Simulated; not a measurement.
A relaxation of cell and atoms of InN (P6_3mc, 4 atoms in the cell) with the program.

Method of the run: PBE (plane waves, PAW).

```
CELL_PARAMETERS angstrom
      3.55062     0.00000     0.00000
     -1.77531     3.07493     0.00000
      0.00000     0.00000     5.73256
ATOMIC_POSITIONS crystal
  In 0.66667 0.33333 0.50048
  In 0.33333 0.66667 0.00048
  N  0.66667 0.33333 0.87952
  N  0.33333 0.66667 0.37952
```

Reference input (self-consistent single point, DFT, PBE, plane waves, default PAW files): basis.ecutwfc = 420 eV; kpoints.mp_grid.grid = 11 11 6; hamiltonian.xc = pbe; hamiltonian.pseudopotentials = {kind: paw} (the program's default PAW files); scf.occupations.method = fermi_dirac; scf.occupations.width = 0.05 eV. This run's input differs from it in these lines:

Input for the program:
```diff
@@ -11,3 +11,3 @@
 basis:
-  ecutwfc: 420.0
+  ecutwfc: 250.0
 kpoints:
@@ -19,2 +19,4 @@
   occupations: { method: fermi_dirac, width: 0.05 }
+relax:
+  cell: {}
 output:
```

Log, with long lists cut:

```
   [... SCF lines of the steps left out ...]
relax step   1: F+E_penalty+E_count = -11959.49229336 eV  Δ(F+E_penalty+E_count) = +0.000e0 eV  max|allowed force component| = 2.151e-3 eV/Å  Δτ_max = 0.0000 Å  P = +1.920 GPa  Ω = 62.588 Å³  (7 SCF iters, dr2 threshold 1.00e-7 eV, accepted)
relax step   2: F+E_penalty+E_count = -11959.14486291 eV  Δ(F+E_penalty+E_count) = +3.474e-1 eV  max|allowed force component| = 5.367e-4 eV/Å  Δτ_max = 0.0002 Å  P = -4.939 GPa  Ω = 63.576 Å³  energy of the carried Pulay correction = -3.381e-1 eV  [...]
   [... lines left out ...]
relax step  15: F+E_penalty+E_count = -11959.51277930 eV  Δ(F+E_penalty+E_count) = +6.953e-3 eV  max|allowed force component| = 1.020e-4 eV/Å  Δτ_max = 0.0001 Å  P = -0.003 GPa  Ω = 63.451 Å³  energy of the carried Pulay correction = -6.959e-3 eV  [...]
relax step  16: F+E_penalty+E_count = -11959.51781341 eV  Δ(F+E_penalty+E_count) = -5.034e-3 eV  max|allowed force component| = 6.974e-5 eV/Å  Δτ_max = 0.0000 Å  P = +0.018 GPa  Ω = 63.451 Å³  stress off target by 4.05e-2 GPa  SCF on the basis [...]
basis re-selected at this cell: Δ(F+E_penalty+E_count) = -5.034e-3 eV, ΔP = +0.022 GPa vs the last step
the relaxation is at rest under the 12 symmetry operations that the run kept from its start: a minimum is not shown …
Free energy (F): -11959.517813 eV
Internal energy: -11959.517197 eV  (E = F + TS)
E sigma→0 (E₀):  -11959.517505 eV
Entropy (-TS):   -0.000617 eV (-0.154 meV/atom)
Fermi energy:    9.254413 eV
--- Forces (eV/Å), atoms counted from 1 ---
  atom   1  In     0.00000000     0.00000000    -0.00006607
   [... lines left out ...]
  cell:  # Å, volume = 63.4512 Å³
   [... lines left out ...]
  atoms:
    - { symbol: In, position: [0.6666666666666667, 0.33333333333333337, 0.5003022579031715] }
    - { symbol: In, position: [0.33333333333333337, 0.6666666666666667, 0.0003022579031715002] }
    - { symbol: N, position: [0.6666666666666667, 0.33333333333333337, 0.8796977420968286] }
    - { symbol: N, position: [0.33333333333333337, 0.6666666666666667, 0.37969774209682866] }
```

The run converged. 

Summary of the result:
* **Free energy E − TS (on the zero of these files)**: -11959.5178 eV
* **Fermi level (on the code's own zero)**: 9.25 eV
* **Pressure**: 0.02 GPa
* **Final cell**: a = b = 3.568 Å, c = 5.754 Å, α = β = 90.00°, γ = 120.00°
* **Final volume per atom**: 15.86 Å³
* **Relaxation steps**: 16

The starting cell comes from a database of computed structures (which also holds hypothetical and non-ambient phases and stackings), without a prior relaxation at this level. The relaxation keeps the symmetry of its start, so its end need not be a minimum. The program's pressure includes its estimate of the finite-basis (Pulay) stress. Without the estimate this run gives -54.16 GPa. The cutoff lies below the one recommended for these files. The run gives no clean gap (levels at the Fermi energy touch, overlap or are partly filled at this smearing), which alone does not show that the compound is a metal.

Cost on one core of a shared machine: roughly 40 s.
